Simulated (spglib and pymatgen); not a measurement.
Lu: trigonal, a = 3.4815 Å, b = 3.4815 Å, c = 25.4554 Å, α = 90.00°, β = 90.00°, γ = 120.00°.

Compute d for (2 -1 -1) and (3 2 -1) and their interplanar angle.

d(2 -1 -1) = 1.737 Å, d(3 2 -1) = 0.691 Å, angle between normals 53.4°; both lie in the zone [3 -1 7].

Give the spacings of the planes (3 -2 3) and (021) and the angle between them.

d(3 -2 3) = 1.129 Å, d(021) = 1.505 Å, angle between normals 100.3°; both lie in the zone [-8 -3 6].

Give the spacings of the planes (3 -2 -1) and (-1 1 0) and the angle between them.

d(3 -2 -1) = 1.138 Å, d(-1 1 0) = 3.015 Å, angle between normals 160.7°; both lie in the zone [111].

Coordinates from mp-973571 of the Materials Project (computed, not measured). (spglib and pymatgen; tolerance 0.01 Å.)
